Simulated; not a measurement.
Quick settings and what they miss: Ge2Os (P1, 6 atoms in the cell)

Self-consistent single point.

```
CELL_PARAMETERS angstrom
      4.50063    -1.55704     0.00000
      4.50063     1.55704     0.00000
     -3.76559     0.00000     6.73499
ATOMIC_POSITIONS crystal
  Ge 0.84419 0.85807 0.46640
  Ge 0.14891 0.14234 0.53389
  Ge 0.59859 0.60244 0.88989
  Ge 0.40621 0.39222 0.10666
  Os 0.16065 0.15291 0.20367
  Os 0.84144 0.85201 0.79950
```

Computed with PBEsol, default PAW files made with PBE (plane waves).

Base settings: basis.ecutwfc = 420 eV; kpoints.mp_grid.grid = 7 7 3; kpoints.mp_grid.shift = 0.5 0.5 0.5; hamiltonian.xc = pbesol; hamiltonian.pseudopotentials = {kind: paw} (the program's default PAW files); scf.occupations.method = methfessel_paxton; scf.occupations.width = 0.05 eV.

Tight run (finer mesh or higher cutoff; not a proven limit): basis.ecutwfc: 420 eV → 590 eV; kpoints.mp_grid.grid: 7 7 3 → 10 10 5; scf.convergence.dr2_threshold: default (1e-07 eV) → 1e-09 eV. It gave Fermi level (on the code's own zero) 16.76 eV; pressure -1.23 GPa; largest force (vector length) 0.935 eV/Å.

Quick runs, as changes from the base:
- A: the base itself
- B: basis.ecutwfc: 420 eV → 335 eV; kpoints.mp_grid.grid: 7 7 3 → 6 6 6; scf.occupations.width: 0.05 eV → 0.2 eV
- C: basis.ecutwfc: 420 eV → 210 eV; kpoints.mp_grid.grid: 7 7 3 → 4 4 4; scf.occupations.width: 0.05 eV → 0.2 eV; scf.convergence.dr2_threshold: default (1e-07 eV) → 0.0001 eV
- D: basis.ecutwfc: 420 eV → 295 eV; kpoints.mp_grid.grid: 7 7 3 → 4 4 4; scf.occupations.width: 0.05 eV → 0.5 eV; scf.convergence.dr2_threshold: default (1e-07 eV) → 0.001 eV
- E: basis.ecutwfc: 420 eV → 250 eV; kpoints.mp_grid.grid: 7 7 3 → 1 1 1; scf.occupations.method: methfessel_paxton → cold; scf.occupations.width: 0.05 eV → 0.272 eV; width narrowed by the program to 0.1120 eV
- F: basis.ecutwfc: 420 eV → 250 eV; kpoints.mp_grid.grid: 7 7 3 → 6 6 6; scf.occupations.method: methfessel_paxton → gaussian; scf.occupations.width: 0.05 eV → 0.5 eV

Energies are extrapolated to zero smearing width, which holds to low order in the width alone.

The count of work is k-points × plane waves × bands × iterations; it is no time. 

Pressures in the table are the program's without its Pulay estimate, at a fixed set of plane waves; the tight run's value above holds the estimate.

The starting cell comes from a database of computed structures (which also holds hypothetical and non-ambient phases and stackings), without a prior relaxation at this level. Its atoms were displaced at random from the sites of space group no. 12. Spin polarisation is off.

```csv
run,energy less tight (meV/atom),pressure less tight (GPa),largest miss in a force vector (eV/Å),count of work / tight
A,1.1,0.00,0.025,0.11
B,22.0,-2.60,0.016,0.13
C,5585.7,-290.66,0.329,0.016
D,174.1,-16.63,0.088,0.023
E,1763.6,-92.36,2.900,0.0015
F,1237.3,-85.34,0.290,0.11
```

Among the runs at the tight run's level, the energy misses run from 1.1 to 5585.7 meV/atom.

Keys are those of the program.
